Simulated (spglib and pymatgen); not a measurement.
Space group P6₃/mmc (No. 194); a = b = 4.920 Å, c = 8.765 Å, α = β = 90.00°, γ = 120.00°

```csv
atom,site,symmetry,x,y,z
Na,2b,-6m2,0.0000,0.0000,0.2500
Na,4f,3m.,0.6667,0.3333,0.0802
P,2c,-6m2,0.3333,0.6667,0.2500
```

Question: List the strongest reflections for Fe Kα radiation (λ = 1.93735 Å).

Answer: Simulated powder pattern, Fe Kα, λ = 1.93735 Å (kinematic, ideal powder, no thermal factors, no anomalous dispersion; the 30 strongest lines at most, above 1 %, up to 2θ = 90°):

```json
[
 {"2θ (°)": "25.54", "d (Å)": "4.383", "I/Imax (%)": "14", "hkl": "(0002)"},
 {"2θ (°)": "26.28", "d (Å)": "4.261", "I/Imax (%)": "11", "hkl": "(1 0 -1 0)"},
 {"2θ (°)": "29.28", "d (Å)": "3.832", "I/Imax (%)": "3.5", "hkl": "(1 0 -1 1)"},
 {"2θ (°)": "36.97", "d (Å)": "3.055", "I/Imax (%)": "17", "hkl": "(1 0 -1 2)"},
 {"2θ (°)": "46.38", "d (Å)": "2.460", "I/Imax (%)": "100", "hkl": "(1 1 -2 0)"},
 {"2θ (°)": "47.41", "d (Å)": "2.410", "I/Imax (%)": "82", "hkl": "(1 0 -1 3)"},
 {"2θ (°)": "52.47", "d (Å)": "2.191", "I/Imax (%)": "2.4", "hkl": "(0004)"},
 {"2θ (°)": "53.69", "d (Å)": "2.145", "I/Imax (%)": "9.6", "hkl": "(1 1 -2 2)"},
 {"2θ (°)": "54.09", "d (Å)": "2.131", "I/Imax (%)": "1.3", "hkl": "(2 0 -2 0)"},
 {"2θ (°)": "59.61", "d (Å)": "1.949", "I/Imax (%)": "3.5", "hkl": "(1 0 -1 4)"},
 {"2θ (°)": "60.73", "d (Å)": "1.916", "I/Imax (%)": "4.1", "hkl": "(2 0 -2 2)"},
 {"2θ (°)": "68.49", "d (Å)": "1.721", "I/Imax (%)": "26", "hkl": "(2 0 -2 3)"},
 {"2θ (°)": "72.60", "d (Å)": "1.636", "I/Imax (%)": "5.4", "hkl": "(1 1 -2 4)"},
 {"2θ (°)": "73.95", "d (Å)": "1.611", "I/Imax (%)": "1.0", "hkl": "(2 1 -3 0)"},
 {"2θ (°)": "78.71", "d (Å)": "1.528", "I/Imax (%)": "1.4", "hkl": "(2 0 -2 4)"},
 {"2θ (°)": "79.70", "d (Å)": "1.512", "I/Imax (%)": "3.4", "hkl": "(2 1 -3 2)"},
 {"2θ (°)": "83.07", "d (Å)": "1.461", "I/Imax (%)": "5.8", "hkl": "(0006)"},
 {"2θ (°)": "86.00", "d (Å)": "1.420", "I/Imax (%)": "16", "hkl": "(3 0 -3 0)"},
 {"2θ (°)": "86.75", "d (Å)": "1.410", "I/Imax (%)": "28", "hkl": "(2 1 -3 3)"}
]
```

Coordinates from mp-1598 of the Materials Project (computed, not measured). Analysis: spglib and pymatgen, 0.01 Å.
